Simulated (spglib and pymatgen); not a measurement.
Input:

```xyz
2
Lattice="2.7249 0.0000 0.0000 -1.3624 2.3598 0.0000 0.0000 0.0000 4.3129" Properties=species:S:1:pos:R:3 pbc="T T T"
Tc     0.0000     0.0000     0.0000
Ru     0.0000     1.5732     2.1564
```

**Question.** Reduce this cell to its standard setting and name the space group.

**Answer.** Hexagonal, point group -6m2, Pearson symbol hP2; the primitive cell holds 2 atoms. Sites, in one of the equivalent choices of origin:

Space group P-6m2 (No. 187); a = 2.7249 Å, b = 2.7249 Å, c = 4.3129 Å, α = 90.00°, β = 90.00°, γ = 120.00°

| atom | site | symmetry | x | y | z |
|---|---|---|---|---|---|
| Tc | 1a | -6m2 | 0.0000 | 0.0000 | 0.0000 |
| Ru | 1d | -6m2 | 0.3333 | 0.6667 | 0.5000 |

Structure: Materials Project mp-1217363, relaxed with DFT. Analysis: spglib and pymatgen, 0.01 Å.
